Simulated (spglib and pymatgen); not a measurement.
## K₃VS₄ in Pnma

Space group Pnma (No. 62); a = 9.151 Å, b = 10.583 Å, c = 9.208 Å, α = 90.00°, β = 90.00°, γ = 90.00°

```json
[
 {"atom": "K", "site": "8d", "symmetry": "1", "x": "0.0533", "y": "0.5447", "z": "0.2079"},
 {"atom": "K", "site": "4c", "symmetry": ".m.", "x": "0.1378", "y": "0.2500", "z": "0.4170"},
 {"atom": "V", "site": "4c", "symmetry": ".m.", "x": "0.2165", "y": "0.2500", "z": "0.9855"},
 {"atom": "S", "site": "8d", "symmetry": "1", "x": "0.3311", "y": "0.0824", "z": "0.0511"},
 {"atom": "S", "site": "4c", "symmetry": ".m.", "x": "0.1971", "y": "0.2500", "z": "0.7527"},
 {"atom": "S", "site": "4c", "symmetry": ".m.", "x": "0.0003", "y": "0.2500", "z": "0.0795"}
]
```

**Question.** List all atoms of the conventional cell.

**Answer.** 32 atoms, in fractional coordinates:

```csv
atom,x,y,z
K,0.0533,0.5447,0.2079
K,0.0533,0.9553,0.2079
K,0.4467,0.0447,0.7079
K,0.4467,0.4553,0.7079
K,0.5533,0.5447,0.2921
K,0.5533,0.9553,0.2921
K,0.9467,0.0447,0.7921
K,0.9467,0.4553,0.7921
K,0.1378,0.2500,0.4170
K,0.3622,0.7500,0.9170
K,0.6378,0.2500,0.0830
K,0.8622,0.7500,0.5830
V,0.2165,0.2500,0.9855
V,0.2835,0.7500,0.4855
V,0.7165,0.2500,0.5145
V,0.7835,0.7500,0.0145
S,0.1689,0.5824,0.5511
S,0.1689,0.9176,0.5511
S,0.3311,0.0824,0.0511
S,0.3311,0.4176,0.0511
S,0.6689,0.5824,0.9489
S,0.6689,0.9176,0.9489
S,0.8311,0.0824,0.4489
S,0.8311,0.4176,0.4489
S,0.1971,0.2500,0.7527
S,0.3029,0.7500,0.2527
S,0.6971,0.2500,0.7473
S,0.8029,0.7500,0.2473
S,0.0003,0.2500,0.0795
S,0.4997,0.7500,0.5795
S,0.5003,0.2500,0.4205
S,0.9997,0.7500,0.9205
```

The structure is the DFT-relaxed one (GGA, GGA+U or r2SCAN) of Materials Project entry mp-3529. By spglib and pymatgen, symprec 0.01 Å.
